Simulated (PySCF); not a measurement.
CH4O2Si, SMILES O=C(O)[SiH3].

Coordinates come from a ωB97X-D3(BJ)/def2-SVP optimisation. One conformer was computed; it need not be the lowest.

Two levels are set side by side: TDA-PBE/def2-SVPD (PySCF) and TDA-ωB97X/def2-SVPD (PySCF). Vertical, same geometry. The lowest singlet is HOMO→LUMO 99 % with PBE and HOMO→LUMO 93 % with the other functional; states are paired by order. Differences are taken from unrounded values.

| quantity | TDA-ωB97X |
|---|---|
| lowest singlet excitation (eV) | 5.18 |
| lowest triplet excitation (TDA) (eV) | 4.51 |
| first bright state (f over 0.05) (eV) | 7.85 |
| its oscillator strength | 0.07 |

### Question
What does TDA-PBE give, and how far is it from TDA-ωB97X? (An estimate is asked for; the answer gives what the named calculation found.)

### Answer

| quantity | TDA-PBE | TDA-PBE minus TDA-ωB97X |
|---|---|---|
| lowest singlet excitation (eV) | 4.87 | -0.30 |
| lowest triplet excitation (TDA) (eV) | 4.20 | -0.31 |
| first bright state (f over 0.05) (eV) | 6.22 | -1.63 |
| its oscillator strength | 0.06 | -0.01 |

A lower first singlet is the usual sign of a functional without exact exchange. Differences between two approximate levels are no errors against the true value.

Rough cost on one machine, each run with all the roots and properties that it gave: TDA-ωB97X against TDA-PBE about 4 times.
